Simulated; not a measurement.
## Stack of 2H-HfBr2 under 2H-ZrBr2, shifted by a third of the diagonal in a perpendicular field

Aim: how the stack of 2H-HfBr2 under 2H-ZrBr2, shifted by a third of the diagonal screens a field along its normal, and what the field does to its bands. A positive field points along +c.

Method: plane-wave DFT, PBE-D3(BJ), built-in PAW.

### 1. Starting point

The cell holds 6 atoms: 4 Br, 1 Hf and 1 Zr. Its edges and angles: a = 3.798 Å, b = 3.798 Å, c = 52.383 Å, α = 90.0°, β = 90.0°, γ = 120.0°. Regions: layer 1: 2H-HfBr2, 3 atoms (2 Br and 1 Hf); layer 2: 2H-ZrBr2, 3 atoms (2 Br and 1 Zr). Vacuum lies along c.

### 2. Relaxation

The starting cell is a guess, so the in-plane lattice and the atoms are relaxed first, with the slab cut off from its images along the normal.

input.yaml

```yaml
crystal:
  lattice:
    - [3.7983, 0.0, 0.0]
    - [-1.89915, 3.2894242912, 0.0]
    - [0.0, 0.0, 52.3830781071]
  atoms:
    - { symbol: Br, position: [0.3333333333, 0.6666666667, 0.3980293017] }
    - { symbol: Hf, position: [0.0, 0.0, 0.4337425434] }
    - { symbol: Br, position: [0.3333333333, 0.6666666667, 0.469455785] }
    - { symbol: Br, position: [0.6666666667, 0.3333333333, 0.530544215] }
    - { symbol: Zr, position: [0.3333333333, 0.6666666667, 0.5662574566] }
    - { symbol: Br, position: [0.6666666667, 0.3333333333, 0.6019706983] }
  periodic: [true, true, false]
kpoints:
  mp_grid: { grid: [12, 12, 1] }
hamiltonian:
  xc: pbe
  dispersion: d3bj
scf:
  occupations: { method: fermi_dirac, width: 0.05 }
  convergence: { dr2_threshold: 1.0e-09 }
relax:
  f_tol: 0.004
  max_steps: 90
  cell: {}
output:
  write_potential: true
  write_density: true
  volumetric_format: npy
```

Started as:

```console
> dft run input.yaml --threads 4 --pin off --max-ram 6144MiB --backend cpu --events-out ev --progress --plain --runs-dir out
```

Numbers of over 12 decimals in the logs are rounded to 6 here.

Output:

```text
Warning: relax.cell: scf.convergence.dr2_threshold = 1e-9 eV is looser than the 1.40255824755e-10 eV advised for a relaxation that steers and ends on the stress (1e-10 eV for each atom of the cell: 6, times the square of relax.cell.stress_2d_tol = 0.05 N/m over 20.7 Å (the atoms' height at the walk's start and 5 Å past either face), 2.417e-2 GPa, over a crystal's default 0.05). What an SCF threshold leaves in a stress goes as its square root, and in the free energy as the threshold itself, and one threshold admits the most on a small cell: [figures from the program's tests cut] Set scf.convergence.dr2_threshold to 1.40255824755e-10 eV or tighter. [rest of the remark cut]
Engine: dft, x86_64-unknown-linux-gnu
Pseudopotentials: kind: paw
Pseudopotential: Br, paw, valence charge 7, recommended cutoff 420 eV (normal), Br.paw
Pseudopotential: Hf, paw, valence charge 26, recommended cutoff 420 eV (normal), Hf.paw
Pseudopotential: Zr, paw, valence charge 12, recommended cutoff 420 eV (normal), Zr.paw
Functional definition: PBE
  parameter kappa = 0.804
  parameter beta = 0.066725
  exchange = pbe_x(kappa = kappa, mu = beta*pi^2/3)
  correlation = pbe_c(beta = beta)
Crystal: 6 atoms, lattice volume = 654.486 Å³
Basis set: ecut = 420 eV, 12835 PW (Γ), exchange–correlation on 54×54×720 points (8 copies of the dense FFT grid, shifted against one another)
Bands: 40, of which v1, the nominal top of the filled ones, is band 33 counted from 1 (32 counted from 0)
Symmetry: 6 space group operations
Space group: P3m1 (ITA 156), of the structure as read, at distance tolerance 8.7e-5 Å
k-points: 19 of 144 (time reversal used)
Non-local potential: Br, projectors of the file, l = 0: 2, l = 1: 2, l = 2: 2
Non-local potential: Hf, projectors of the file, l = 0: 3, l = 1: 2, l = 2: 2, l = 3: 3
Non-local potential: Zr, projectors of the file, l = 0: 3, l = 1: 2, l = 2: 2, l = 3: 2
PAW form: soft (Blöchl's): semilocal exchange-correlation on the pseudo side does not see the compensation charge
PAW one-centre angular grid: Br, 110 points (default); XC on 64 Gauss nodes
PAW one-centre angular grid: Hf, 590 points (default); XC on 64 Gauss nodes
PAW one-centre angular grid: Zr, 590 points (default); XC on 64 Gauss nodes
Initial density: superposition of atomic densities (neutral atoms: chi_scale 0, normalization atom), corrected by the library's trained network
Initial wavefunctions: pseudopotential atomic-orbital guess
Functional: x = pbe(κ = 0.804, μ = 0.219515), c = pbe(β = 0.066725)
SCF iter   1: F=—  HF=-31045.889856 eV  |F-HF|=—  |Δ(HF+E_count)|=         —  Δρ=1.63e-3  dr2=2.40e-2  ethr=1.77e-3  ⟨swp⟩=15.4  Hψ=5106  notcnv=0
preconditioner: auto → Resta (q_TF=auto, 1.861 Å⁻¹)  ε∞=2.0  [insulator: Δε(μ)=0.644 eV  Ē_g=10.525 eV  σ=0.050 eV  W_gap=1.00  n_scr=30 (ndim 8)  ℏωp=10.3 eV  f_vac=0.727  D(μ)=0.00/eV (n_scr^D=0)  ε∞_Penn≈2.0  vacuum switching on, ρ_ref=8.0e-3 e/Å³]
SCF iter   2: F=—  HF=-31045.895158 eV  |F-HF|=—  |Δ(HF+E_count)|=   5.30e-3  Δρ=8.52e-4  dr2=7.66e-3  ethr=3.64e-5  ⟨swp⟩=3.8  Hψ=1954  notcnv=0  defer=9
SCF iter   3: F=—  HF=-31045.896964 eV  |F-HF|=—  |Δ(HF+E_count)|=   1.81e-3  Δρ=4.77e-4  dr2=2.70e-3  ethr=1.16e-5  ⟨swp⟩=3.2  Hψ=1424  notcnv=0  defer=9
SCF iter   4: F=—  HF=-31045.898023 eV  |F-HF|=—  |Δ(HF+E_count)|=   1.06e-3  Δρ=1.41e-4  dr2=2.40e-4  ethr=4.10e-6  ⟨swp⟩=2.9  Hψ=1197  notcnv=0  defer=9
SCF iter   5: F=—  HF=-31045.898159 eV  |F-HF|=—  |Δ(HF+E_count)|=   1.36e-4  Δρ=6.24e-5  dr2=3.56e-5  ethr=3.63e-7  ⟨swp⟩=3.0  Hψ=1511  notcnv=0  defer=9
SCF iter   6: F=—  HF=-31045.898164 eV  |F-HF|=—  |Δ(HF+E_count)|=   4.75e-6  Δρ=2.10e-5  dr2=3.69e-6  ethr=5.39e-8  ⟨swp⟩=3.1  Hψ=1500  notcnv=0  defer=9
SCF iter   7: F=—  HF=-31045.898237 eV  |F-HF|=—  |Δ(HF+E_count)|=   7.29e-5  Δρ=8.38e-6  dr2=1.27e-6  ethr=5.60e-9  ⟨swp⟩=3.5  Hψ=1779  notcnv=0  defer=9
SCF iter   8: F=—  HF=-31045.898238 eV  |F-HF|=—  |Δ(HF+E_count)|=   4.21e-7  Δρ=2.99e-6  dr2=5.49e-8  ethr=1.93e-9  ⟨swp⟩=2.5  Hψ=1093  notcnv=0  defer=9
SCF iter   9: F=—  HF=-31045.898238 eV  |F-HF|=—  |Δ(HF+E_count)|=   1.79e-7  Δρ=1.25e-6  dr2=9.37e-9  ethr=8.31e-11  ⟨swp⟩=3.1  Hψ=1647  notcnv=0  defer=9
SCF iter  10: F=—  HF=-31045.898238 eV  |F-HF|=—  |Δ(HF+E_count)|=   4.75e-8  Δρ=5.18e-7  dr2=2.66e-9  ethr=1.42e-11  ⟨swp⟩=3.0  Hψ=1703  notcnv=0  defer=9
SCF iter  11: F=-31045.898238 eV  HF=-31045.898238 eV  |F-HF|=1.27e-9  |Δ(HF+E_count)|=   4.52e-9  Δρ=1.69e-7  dr2=3.21e-10  ethr=1.52e-12  ⟨swp⟩=12.6  Hψ=6250  notcnv=0
SCF 1 converged in 11 iterations: F = -31045.898238 eV  dr2 = 3.21e-10
  greatest PAW one-centre occupation: 0.998 electrons in one spin orbital (limit 2), on the Hf atom at site 1 (counted from 0), in its partial waves of l = 3
relax step   1: F+E_penalty+E_count = -31045.89823776 eV  Δ(F+E_penalty+E_count) = +0.000e0 eV  max|allowed force component| = 9.201e-1 eV/Å  Δτ_max = 0.0000 Å  P = -14.514 N/m  Ω = 654.486 Å³  fix = [c, alpha, beta]  reactions: c -0.000 N/m  (11 SCF iters, accepted)
Crystal: 6 atoms, lattice volume = 591.300 Å³
Basis set: ecut = 420 eV, 11419 PW (Γ), exchange–correlation on 54×54×720 points (8 copies of the dense FFT grid, shifted against one another)
Initial density: handed on by an earlier stage of this run
Initial wavefunctions: those handed on with the density
iter 1 solved again at ethr=1.21e-3 eV; its pass at ethr=3.10e-3 eV (dr2=8.00e-1 eV) is discarded
SCF iter   1: F=—  HF=-31046.991416 eV  |F-HF|=—  |Δ(HF+E_count)|=         —  Δρ=5.49e-3  dr2=7.96e-1  ethr=1.21e-3  ⟨swp⟩=1.8  Hψ=6297  notcnv=0
preconditioner: auto → Resta (q_TF=auto, 1.893 Å⁻¹)  ε∞=2.0  [insulator: Δε(μ)=0.879 eV  Ē_g=10.949 eV  σ=0.050 eV  W_gap=1.00  n_scr=30 (ndim 8)  ℏωp=10.8 eV  f_vac=0.731  D(μ)=0.00/eV (n_scr^D=0)  ε∞_Penn≈2.0  vacuum switching on, ρ_ref=8.7e-3 e/Å³]
SCF iter   2: F=—  HF=-31046.851528 eV  |F-HF|=—  |Δ(HF+E_count)|=   1.40e-1  Δρ=2.46e-3  dr2=1.04e-1  ethr=1.21e-3  ⟨swp⟩=4.2  Hψ=1542  notcnv=0  defer=3
SCF iter   3: F=—  HF=-31046.827988 eV  |F-HF|=—  |Δ(HF+E_count)|=   2.35e-2  Δρ=9.65e-4  dr2=5.16e-3  ethr=1.58e-4  ⟨swp⟩=2.7  Hψ=1498  notcnv=0  defer=12
SCF iter   4: F=—  HF=-31046.828475 eV  |F-HF|=—  |Δ(HF+E_count)|=   4.86e-4  Δρ=3.90e-4  dr2=2.24e-3  ethr=7.81e-6  ⟨swp⟩=2.7  Hψ=1657  notcnv=0  defer=12
SCF iter   5: F=—  HF=-31046.827790 eV  |F-HF|=—  |Δ(HF+E_count)|=   6.85e-4  Δρ=1.55e-4  dr2=1.85e-4  ethr=3.39e-6  ⟨swp⟩=2.8  Hψ=1524  notcnv=0  defer=12
SCF iter   6: F=—  HF=-31046.827795 eV  |F-HF|=—  |Δ(HF+E_count)|=   4.84e-6  Δρ=6.81e-5  dr2=8.49e-5  ethr=2.80e-7  ⟨swp⟩=3.3  Hψ=1665  notcnv=0  defer=12
[...]
SCF iter  11: F=—  HF=-31046.975244 eV  |F-HF|=—  |Δ(HF+E_count)|=   1.81e-8  Δρ=3.20e-7  dr2=1.20e-9  ethr=1.49e-11  ⟨swp⟩=3.1  Hψ=1507  notcnv=0
SCF iter  12: F=-31046.975244 eV  HF=-31046.975244 eV  |F-HF|=3.71e-10  |Δ(HF+E_count)|=   1.58e-9  Δρ=1.91e-7  dr2=5.49e-10  ethr=1.52e-12  ⟨swp⟩=12.6  Hψ=6709  notcnv=0
SCF 3 converged in 12 iterations: F = -31046.975244 eV  dr2 = 5.49e-10
relax step   3: F+E_penalty+E_count = -31046.97524354 eV  Δ(F+E_penalty+E_count) = -1.474e-1 eV  max|allowed force component| = 2.840e-1 eV/Å  Δτ_max = 0.1925 Å  P = +1.925 N/m  Ω = 538.205 Å³  energy of the carried Pulay correction = +2.968e-3 eV  fix = [c, alpha, beta]  reactions: c +0.000 N/m  (12 SCF iters, accepted)
[...]
relax step   4: F+E_penalty+E_count = -31047.00215027 eV  Δ(F+E_penalty+E_count) = -2.691e-2 eV  max|allowed force component| = 5.196e-2 eV/Å  Δτ_max = 0.1600 Å  P = -0.193 N/m  Ω = 552.479 Å³  energy of the carried Pulay correction = +2.573e-3 eV  fix = [c, alpha, beta]  reactions: c -0.000 N/m  (11 SCF iters, accepted)
[...]
relax step   5: F+E_penalty+E_count = -31047.00675424 eV  Δ(F+E_penalty+E_count) = -4.604e-3 eV  max|allowed force component| = 1.105e-2 eV/Å  Δτ_max = 0.0619 Å  P = -0.072 N/m  Ω = 552.052 Å³  energy of the carried Pulay correction = +2.585e-3 eV  fix = [c, alpha, beta]  reactions: c -0.000 N/m  (11 SCF iters, accepted)
[...]
relax step   6: F+E_penalty+E_count = -31047.00723659 eV  Δ(F+E_penalty+E_count) = -4.823e-4 eV  max|allowed force component| = 8.463e-3 eV/Å  Δτ_max = 0.0231 Å  P = +0.021 N/m  Ω = 551.942 Å³  energy of the carried Pulay correction = +2.588e-3 eV  fix = [c, alpha, beta]  reactions: c +0.000 N/m  (10 SCF iters, accepted)
[...]
relax step   7: F+E_penalty+E_count = -31047.00725581 eV  Δ(F+E_penalty+E_count) = -1.922e-5 eV  max|allowed force component| = 3.661e-3 eV/Å  Δτ_max = 0.0064 Å  P = -0.017 N/m  Ω = 552.072 Å³  energy of the carried Pulay correction = +2.584e-3 eV  fix = [c, alpha, beta]  reactions: c -0.000 N/m  (8 SCF iters, accepted)
Basis set: ecut = 420 eV, 10765 PW (Γ), exchange–correlation on 48×48×720 points (8 copies of the dense FFT grid, shifted against one another)
Initial wavefunctions: pseudopotential atomic-orbital guess (no wavefunctions were taken with the density)
iter 1 solved again at ethr=1.32e-7 eV; its pass at ethr=3.10e-3 eV (dr2=8.70e-5 eV) is discarded
SCF iter   1: F=—  HF=-31047.004532 eV  |F-HF|=—  |Δ(HF+E_count)|=         —  Δρ=5.40e-5  dr2=1.91e-6  ethr=1.32e-7  ⟨swp⟩=7.2  Hψ=9358  notcnv=0
preconditioner: auto → Resta (q_TF=auto, 1.915 Å⁻¹)  ε∞=2.0  [insulator: Δε(μ)=0.545 eV  Ē_g=11.082 eV  σ=0.050 eV  W_gap=0.99  n_scr=30 (ndim 8)  ℏωp=11.2 eV  f_vac=0.728  D(μ)=0.01/eV (n_scr^D=0)  ε∞_Penn≈2.0  vacuum switching on, ρ_ref=8.9e-3 e/Å³]
SCF iter   2: F=—  HF=-31047.004599 eV  |F-HF|=—  |Δ(HF+E_count)|=   6.69e-5  Δρ=3.35e-5  dr2=2.14e-6  ethr=2.89e-9  ⟨swp⟩=3.6  Hψ=1884  notcnv=0
SCF iter   3: F=—  HF=-31047.004600 eV  |F-HF|=—  |Δ(HF+E_count)|=   1.12e-6  Δρ=1.72e-5  dr2=3.93e-7  ethr=2.89e-9  ⟨swp⟩=2.5  Hψ=1437  notcnv=0
SCF iter   4: F=—  HF=-31047.004600 eV  |F-HF|=—  |Δ(HF+E_count)|=   6.63e-7  Δρ=7.73e-6  dr2=1.94e-7  ethr=5.95e-10  ⟨swp⟩=3.3  Hψ=1529  notcnv=0
SCF iter   5: F=—  HF=-31047.004600 eV  |F-HF|=—  |Δ(HF+E_count)|=   1.26e-7  Δρ=2.47e-6  dr2=1.16e-8  ethr=2.94e-10  ⟨swp⟩=2.9  Hψ=1370  notcnv=0
SCF iter   6: F=—  HF=-31047.004600 eV  |F-HF|=—  |Δ(HF+E_count)|=   1.79e-8  Δρ=8.44e-7  dr2=5.40e-9  ethr=1.76e-11  ⟨swp⟩=3.2  Hψ=1727  notcnv=0
SCF iter   7: F=-31047.004600 eV  HF=-31047.004600 eV  |F-HF|=1.67e-10  |Δ(HF+E_count)|=   1.49e-9  Δρ=2.78e-7  dr2=1.00e-10  ethr=1.52e-12  ⟨swp⟩=14.1  Hψ=7446  notcnv=0
SCF 8 converged in 7 iterations: F = -31047.004600 eV  dr2 = 1.00e-10
relax step   8: F+E_penalty+E_count = -31047.00460046 eV  Δ(F+E_penalty+E_count) = +2.655e-3 eV  max|allowed force component| = 3.545e-3 eV/Å  Δτ_max = 0.0000 Å  P = -0.021 N/m  Ω = 552.072 Å³  fix = [c, alpha, beta]  reactions: c -0.000 N/m  stress off target by 2.10e-2 N/m on what of the cell is left free  SCF on the basis re-selected at this cell (its energy is not comparable with the rows above)  (7 SCF iters)
basis re-selected at this cell: Δ(F+E_penalty+E_count) = +2.655e-3 eV, ΔP = -0.004 N/m vs the last step (what re-selecting the basis moved, of the pressure what is left beyond the Pulay correction that the steps carried, after the strain that the cell walked since its last selection, with what the two solves' SCF thresholds leave and, on support functions, any second-order correction that the steps lacked; it is no measure of the basis error at this ecutwfc). The dense FFT grid was sized anew with the basis: this SCF ran on 24×24×360 points, the steps before it on 27×27×360, so part of this shift can come from that change (see relax.cell in the input reference). [rest of the remark cut]
SCF converged after 7 iterations
Free energy (F): -31047.004600 eV
Harris-Foulkes:  -31047.004600 eV  (|F-HF|=1.67e-10)
Internal energy: -31047.004350 eV  (E = F + TS)
E sigma→0 (E₀):  -31047.004475 eV
Entropy (-TS):   -0.000250 eV (-0.042 meV/atom)
Fermi energy:    -3.183117 eV
--- Per-component energies (eV) ---
  E_band       = -1260.568842
  E_kinetic    = 1293.215502
  E_local      = -345895.171829  (includes V_loc(G=0)·N_el)
  E_nonlocal   = -883.486352
  E_hartree    = 171898.556370
  E_xc         = -1520.582528
  E_vxc        = -873.228909  (∫ρ·V_xc dr)
  E_paw        = -18866.574222  (= ΣΔE_a)
  E_vpaw       = 1300.990609  (= ΣTr[D̂ρ^β])
  E_aug_tail   = 0.000021  (compensation charges beyond the density's cutoff)
  E_ewald      = 162928.865633
  E_disp       = -1.826945  (pairwise vdW)
  E_smearing   = -0.000250  (= −TS)
  E_closure    = 0.000000  (closes the sum)
  Σ components = -31047.004600   (vs F -31047.004600, Δ=0.00e0)
--- Forces (eV/Å), atoms counted from 1 ---
  atom   1  Br    -0.00000000     0.00000000    -0.00017874
  atom   2  Hf    -0.00000000     0.00000000     0.00290068
  atom   3  Br    -0.00000000     0.00000000    -0.00354476
  atom   4  Br     0.00000000    -0.00000000     0.00318044
  atom   5  Zr     0.00000000    -0.00000000    -0.00065041
  atom   6  Br     0.00000000    -0.00000000    -0.00170722
  max |Σ_I F_I| component: 1.30e-8 eV/Å
--- 2D stress c σ (N/m, compression-positive) ---
       -0.020974       0.000000      -0.000000
        0.000000      -0.020974       0.000000
       -0.000000       0.000000      -0.000000
  P = ½ c Tr σ = -0.0210 N/m
--- Band table (eV; the first three rows and the last of 19) ---
  k-point 0: bands = [... 29 lower, -6.9819, -6.9819, -4.4778, -4.0709, -2.4934, -2.4934, -2.0765, -2.0765, ... 3 higher]
  k-point 1: bands = [... 29 lower, -7.1206, -7.0821, -4.4364, -4.0785, -2.6135, -2.4366, -2.2212, -2.0048, ... 3 higher]
  k-point 2: bands = [... 29 lower, -7.3163, -7.2727, -4.4088, -4.1542, -2.7820, -2.3743, -2.2379, -1.8740, ... 3 higher]
  k-point 18: bands = [... 29 lower, -8.4294, -8.3764, -3.6496, -3.4001, -1.7459, -1.6128, -1.4455, -1.1336, ... 3 higher]
  the weakly bound empty levels are not read free of the cell's end (no_gap_told)
--- Relaxed structure (7 steps of the walk, 7 accepted, 1 SCFs on fresh bases) ---
  F+E_penalty+E_count = -31047.00460046 eV   max|allowed force component| = 3.545e-3 eV/Å   (the final SCF, on the basis selected at the relaxed cell)
  cell:  # Å, volume = 552.0716 Å³
    - [3.488485, 0, 0]
    - [-1.744243, 3.021117, 0]
    - [0, 0, 52.3830781071]
  atoms:
    - { symbol: Br, position: [0.333333, 0.666667, 0.399191] }
    - { symbol: Hf, position: [-1.8210250621608677e-17, -3.3923481307901133e-17, 0.434318] }
    - { symbol: Br, position: [0.333333, 0.666667, 0.469355] }
    - { symbol: Br, position: [0.666667, 0.333333, 0.530479] }
    - { symbol: Zr, position: [0.333333, 0.666667, 0.565683] }
    - { symbol: Br, position: [0.666667, 0.333333, 0.600973] }
```

It took 5.4 min on 4 threads of Intel Xeon at 2.50GHz (Skylake/Cascade Lake), shared host; peak memory 1.2 GiB; 18 min of CPU time.

Relaxation path:

```tsv
step	energy less that of the first step (eV)	largest force component (eV/Å)	volume (Å³)
1	0.0000	0.9201	654.49
2	-0.9296	0.4635	591.30
3	-1.0770	0.2840	538.21
4	-1.1039	0.0520	552.48
5	-1.1085	0.0111	552.05
6	-1.1090	0.0085	551.94
7	-1.1090	0.0037	552.07
8*	-1.1064	0.0035	552.07
```

Relaxation steps marked * repeat the geometry before them on a plane-wave basis chosen anew for their cell, so energy and pressure can jump there.

The run keeps the 6 symmetry operations that it works with, so distortions that break them were not tested.

```tsv
cell as run	before	after	change
a (Å)	3.798	3.488	-8.2 %
b (Å)	3.798	3.488	-8.2 %
```

The atoms that moved most (Å, along periodic axes as changes of fractional coordinates times the final cell, across vacuum about the mean position):

```tsv
atom	dx	dy	dz	length
Br1	0.000	0.000	0.061	0.061
Br6	0.000	0.000	-0.052	0.052
Hf2	0.000	0.000	0.030	0.030
Zr5	0.000	0.000	-0.030	0.030
Br3	0.000	0.000	-0.005	0.005
```

Final coordinates:

```xyz
6
Lattice="3.4885 0.0000 0.0000 -1.7442 3.0211 0.0000 0.0000 0.0000 52.3831" Properties=species:S:1:pos:R:3
Br    0.0000    2.0141   20.9109
Hf    0.0000    0.0000   22.7509
Br    0.0000    2.0141   24.5863
Br    1.7442    1.0070   27.7881
Zr    0.0000    2.0141   29.6322
Br    1.7442    1.0070   31.4808
```

This step gave:

```
energy at zero smearing : -31047.0045 eV
```

The lattice constant a goes from 3.798 to 3.488 Å.

(Part 1 of 2 ends here.)

[Logs are printed without paths, hosts, clocks, repeated set-up lines and the standing remarks that a program may print on its own settings, such as how far it seeks lower states.]

[Hosts, paths, dates, database ids (printed as entryN), source tags and the programs' standing remarks are cut or masked in the printed files.]

[Maps of the electrostatic potential energy from the program leave out the sawtooth potential of an applied field or a dipole correction, so their vacuum need not be flat; planar profiles and work functions include it.]
